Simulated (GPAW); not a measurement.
GPAW is run on a sheet of CrBi (4 atoms in the cell), and the run fails. The aim is a self-consistent single point with DFT PBEsol, plane waves, GPAW PAW datasets PBEsol (made by gpaw-setup).

Cell that was meant: a = 4.1252 Å, b = 4.8732 Å, c = 17.0465 Å, α = 90.00°, β = 90.00°, γ = 90.00°.

Part of the input:

```python
from ase import Atoms
from gpaw import GPAW

atoms = Atoms(['Cr', 'Cr', 'Bi', 'Bi'],
              cell=[[4.125230, 0.000000, 0.000000],
[...]
                                [0.250000, 0.372300, 0.410641],
                                [0.250000, 0.502300, 0.569517],
                                [0.750000, 0.002300, 0.430483]],
              pbc=(True, True, False))

atoms.set_initial_magnetic_moments([3.0, 3.0, 0.0, 0.0])

calc = GPAW(spinpol=True,
            mode={'name': 'pw', 'ecut': 850},
            xc='PBEsol',
            kpts={'size': (7, 6, 4), 'gamma': True},
            occupations={'name': 'fermi-dirac', 'width': 0.1},
            nbands=-12,
            convergence={'forces': 0.001},
[...]
forces = atoms.get_forces()
print('Forces (eV/Ang):')
print(forces.round(5))
```

Output (repeated stretches shortened):

```
Input parameters:
  convergence: {forces: 0.001}
  kpts: {gamma: True,
         size: (7, 6, 4)}
  maxiter: 150
  mode: {ecut: 850,
         name: pw}
  nbands: -12
  occupations: {name: fermi-dirac,
                width: 0.1}
  spinpol: True
  symmetry: {symmorphic: False,
             tolerance: 0.0005}
  xc: PBEsol

species:
  Cr:
    name: Chromium
    Z: 24.0
    valence: 6
    core: 18
    charge: 0.0
    file: Cr.PBEsol.gz

    # Using partial waves for Cr as LCAO basis

  Bi:
    name: Bismuth
    Z: 83.0
    valence: 15
    core: 68
    charge: 0.0
    file: Bi.PBEsol.gz

    # Using partial waves for Bi as LCAO basis

Reference energy: -1226494.040677  # eV

Spin-polarized calculation.
Initial magnetic moment: 6.000000

Convergence criteria:
 Maximum [total energy] change in last 3 cyles: 0.0005 eV / valence electron
 Maximum integral of absolute [dens]ity change: 0.0001 electrons / valence electron
 Maximum integral of absolute [eigenst]ate change: 4e-08 eV^2 / valence electron
 Maximum change in the atomic [forces] across last 2 cycles: 0.001 eV/Ang OR
Maximum error relative to the maximum force is below inf
 Maximum number of scf [iter]ations: 150

Traceback (most recent call last):
   [... frames left out ...]
ValueError: K-points can only be used with PBCs!
```

### Question
From the messages shown, name the fault and mend the input.

### Answer
The fault is k-points along the vacuum direction; here the program stops on it instead of giving results. To fix it, use one k-point across the vacuum. The program stopped before any SCF iteration.

An input that runs soundly differs in these lines (not the only fix; some lines may just follow from the change or write a value another way):
```diff
+from ase.units import GPa
-              pbc=(True, True, False))
+              pbc=True)
-            kpts={'size': (7, 6, 4), 'gamma': True},
+            kpts={'size': (7, 6, 1), 'gamma': True},
+stress = atoms.get_stress()
+print('Stress (GPa, Voigt):', (stress / GPa).round(4))
```

With that input, the run converged in 32 iterations: free energy E − TS (from the program's reference atoms) -25.3595 eV; Fermi level (on the code's own zero) -1.00 eV; pressure averaged over the cell with its vacuum -1.56 GPa; largest force (vector length) 0.645 eV/Å; size of the cell's spin moment 6.81 μB (DFT PBEsol, plane waves, GPAW PAW datasets PBEsol (made by gpaw-setup)).

On the sound input: the starting cell was generated: these elements placed on a structure prototype, without a prior relaxation; it need not be a known phase or ordering of this composition. Its lattice was rescaled in the plane by a random factor within 2.5 % of one. Spin-orbit coupling is off. The magnetic order is the one reached from the typed start; others were not searched systematically.
